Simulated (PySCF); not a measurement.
In(F)(NH2)2 (FH4InN2), SMILES [NH2][In]([NH2])[F]. Atoms are numbered in the order given.

```xyz
8

In     0.0254     0.0388     0.0000
F     -0.0275    -1.9292     0.0000
N     -0.1386     0.8269     1.8548
H      0.1831     0.2031     2.5915
H      0.2887     1.7390     1.9941
N     -0.1386     0.8269    -1.8548
H      0.2887     1.7390    -1.9941
H      0.1831     0.2031    -2.5915
```

Geometry optimised at PBE0-D3(BJ)/def2-SVP. The def2 effective core potentials stand for the cores of In; spin–orbit coupling is left out. One conformer was computed; it need not be the lowest.

All values below come from ωB97X/def2-TZVP (PySCF).

ESP charges are fitted to the potential on shells at 1.4 to 2.0 van der Waals radii. Atomic charges (e):

```csv
atom,Mulliken,ESP fit,Löwdin
In1,0.97,[?],0.46
F2,-0.51,[?],-0.29
N3,-0.71,[?],-0.40
H4,0.25,[?],0.16
H5,0.23,[?],0.15
N6,-0.71,[?],-0.40
H7,0.23,[?],0.15
H8,0.25,[?],0.16
```

**Question.** What belongs in the gaps? (The exact figures need the calculation; the answer reports its results.)

**Answer.** 
- In1, ESP fit: 0.98
- F2, ESP fit: -0.46
- N3, ESP fit: -0.84
- H4, ESP fit: 0.30
- H5, ESP fit: 0.29
- N6, ESP fit: -0.84
- H7, ESP fit: 0.29
- H8, ESP fit: 0.30
